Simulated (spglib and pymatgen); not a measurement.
## CsFeNiF6 structure problem

An unreduced description of a crystal follows.

```yaml
crystal:
  lattice:
    - [11.49450, 4.06198, 3.53774]
    - [7.36342, -7.26581, -0.21263]
    - [-6.30153, 1.08475, -3.54538]
  atoms:
    - { symbol: Cs, position: [0.66947, 0.45812, 0.27338] }
    - { symbol: Cs, position: [0.16947, 0.72092, 0.79898] }
    - { symbol: F, position: [0.66947, 0.77242, 0.90198] }
    - { symbol: F, position: [0.16947, 0.01554, 0.38822] }
    - { symbol: F, position: [0.78239, 0.02003, 0.01620] }
    - { symbol: F, position: [0.66339, 0.76585, 0.26984] }
    - { symbol: F, position: [0.05655, 0.15901, 0.05616] }
    - { symbol: F, position: [0.67555, 0.15901, 0.29416] }
    - { symbol: F, position: [0.28239, 0.76585, 0.50784] }
    - { symbol: F, position: [0.66947, 0.16350, 0.68414] }
    - { symbol: F, position: [0.17555, 0.41319, 0.80252] }
    - { symbol: F, position: [0.16947, 0.40662, 0.17038] }
    - { symbol: F, position: [0.55655, 0.41319, 0.56452] }
    - { symbol: F, position: [0.16339, 0.02003, 0.77820] }
    - { symbol: Fe, position: [0.41947, 0.58952, 0.53618] }
    - { symbol: Fe, position: [0.91947, 0.08952, 0.53618] }
    - { symbol: Ni, position: [0.91947, 0.08952, 0.03618] }
    - { symbol: Ni, position: [0.41947, 0.08952, 0.03618] }
```

Determine the space group and list the independent atoms.

Orthorhombic, point group mmm, Pearson symbol oI36; the primitive cell holds 18 atoms. Sites, in one of the equivalent choices of origin:

Space group Imma (No. 74); a = 7.2584 Å, b = 7.3738 Å, c = 10.3328 Å, α = β = γ = 90.00°

| atom | site | symmetry | x | y | z |
|---|---|---|---|---|---|
| Cs | 4e | mm2 | 0.0000 | 0.2500 | 0.6186 |
| Fe | 4a | 2/m.. | 0.0000 | 0.0000 | 0.0000 |
| Ni | 4c | .2/m. | 0.2500 | 0.2500 | 0.2500 |
| F | 4e | mm2 | 0.0000 | 0.7500 | 0.0671 |
| F | 4e | mm2 | 0.0000 | 0.2500 | 0.3240 |
| F | 16j | 1 | 0.1905 | 0.0534 | 0.1229 |

Structure: Materials Project mp-1225937, relaxed with DFT. (spglib and pymatgen; tolerance 0.01 Å.)
